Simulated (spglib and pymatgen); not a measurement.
## TmCu₅Sn in Pnma

Space group Pnma (No. 62); a = 8.091 Å, b = 4.917 Å, c = 10.509 Å, α = β = γ = 90.00°

| atom | site | symmetry | x | y | z |
|---|---|---|---|---|---|
| Tm | 4c | .m. | 0.2489 | 0.2500 | 0.5636 |
| Cu | 4c | .m. | 0.3170 | 0.2500 | 0.2415 |
| Cu | 8d | 1 | 0.0689 | 0.5018 | 0.3134 |
| Cu | 4c | .m. | 0.4149 | 0.2500 | 0.0169 |
| Cu | 4c | .m. | 0.0600 | 0.2500 | 0.1026 |
| Sn | 4c | .m. | 0.1369 | 0.2500 | 0.8618 |

### Question
Decompose the zone-centre vibrations into irreducible representations and say which are IR or Raman active.

### Answer
Point group mmm, 28 atoms in the primitive cell, 84 modes. Γ = 13Ag + 8B1g + 13B2g + 8B3g + 8Au + 13B1u + 8B2u + 13B3u. Acoustic: B1u + B2u + B3u. IR active: 12B1u + 7B2u + 12B3u. Raman active: 13Ag + 8B1g + 13B2g + 8B3g. Silent: 8Au. (Labels as in phonopy's character tables, standard setting.)

### Question
Which tensor components does the point group allow?

### Answer
```
Quantity                                                                                Value
------------------------  -------------------------------------------------------------------
Point group                                                                               mmm
Centre of inversion                                                                       yes
Chiral (Sohncke) group                                                                     no
Spontaneous polarisation                                                            forbidden
Dielectric tensor                                       3 independent; non-zero ε11, ε22, ε33
Piezoelectric tensor                                                                 all zero
Elastic tensor            9 independent; non-zero C11, C12, C13, C22, C23, C33, C44, C55, C66
```

(Cartesian frame: a along x, b in the xy plane; Voigt indices.)

Coordinates from mp-1208066 of the Materials Project (computed, not measured). Worked out with spglib and pymatgen to 0.01 Å.
